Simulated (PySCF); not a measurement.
Gas-phase reaction: C2F6 → 2 F + 2 CF2

Computed with PySCF (xtb for GFN2) and rigid-rotor harmonic-oscillator thermochemistry at 1 bar. † marks an energy on the PBE0/def2-TZVP geometry and frequencies; other levels use their own. CCSD(T) freezes the core. 6-31G* has spherical d functions here. Open shells (unrestricted): F (multiplicity 2); the rest are closed-shell singlets. GFN2 has no spin-polarisation term. Spin-orbit splitting is ignored; it lowers the true energy and changes the entropy of F. B3LYP is the form with VWN-RPA correlation. CCSD(T) isn't extrapolated to the basis-set limit.

| level | ΔH°(298 K), kJ |
|---|---|
| B3LYP/6-31G* | 1145 |
| CCSD(T)/def2-SVP† | 1091 |
| GFN2-xTB | … |
| HF/6-31G* | … |
| M06-2X/def2-TZVP† | … |
| PBE0/def2-QZVP† | 1132 |
| PBE0/def2-TZVP | 1134 |
| LDA/def2-TZVP† | … |
| ωB97X-V/def2-TZVP† | 1126 |

**Question.** What belongs in the gaps?

**Answer.** 
- GFN2-xTB, ΔH°(298 K), kJ: 1170
- HF/6-31G*, ΔH°(298 K), kJ: 850
- M06-2X/def2-TZVP†, ΔH°(298 K), kJ: 1136
- LDA/def2-TZVP†, ΔH°(298 K), kJ: 1407
